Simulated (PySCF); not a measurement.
Gas-phase reaction: SnH₄ + O → SnO + 2 H₂

Energies from PySCF (xtb for GFN2), thermal terms from the rigid-rotor harmonic-oscillator model, ideal gas at 1 bar. † marks an energy on the PBE0/def2-TZVP geometry and frequencies; other levels use their own. CCSD(T) freezes the core. Open shells (unrestricted): O (multiplicity 3, electronic degeneracy 9); the rest are closed-shell singlets. GFN2 has no spin-polarisation term. Spin-orbit splitting is ignored; it lowers the true energy and changes the entropy of O. Sn: scalar-relativistic def2 core potential, no spin-orbit coupling. CCSD(T) isn't extrapolated to the basis-set limit; its ΔH°(298 K) is -305.4 kJ in def2-SVP and -349.5 kJ in def2-TZVPP. The harmonic model lacks anharmonicity and excited electronic states, which grow with temperature; levels with a mode under 35 cm⁻¹ are left out. Warning, large T1 diagnostic: SnO (CCSD(T)/def2-SVP†, CCSD(T)/def2-TZVPP†).

ΔH° and ΔS° at 298 K: CCSD(T)/def2-SVP† -305 kJ, 102 J/K; CCSD(T)/def2-TZVPP† -350 kJ, 102 J/K; GFN2-xTB -732 kJ, 105 J/K; M06-2X/def2-TZVP† -363 kJ, 102 J/K.

Problem. With the heat capacities included, give log10 K (1 bar) at 500, 600, 1600, 1800, 2500 K from CCSD(T)/def2-SVP†, CCSD(T)/def2-TZVPP†, GFN2-xTB, M06-2X/def2-TZVP†.

Solution. 
```csv
T (K),CCSD(T)/def2-SVP†,CCSD(T)/def2-TZVPP†,GFN2-xTB,M06-2X/def2-TZVP†
500,37.3,41.9,82.0,43.3
600,32.1,35.9,69.3,37.0
1600,15.4,16.8,29.5,17.3
1800,14.2,15.5,26.8,15.9
2500,11.6,12.5,20.7,12.8
```
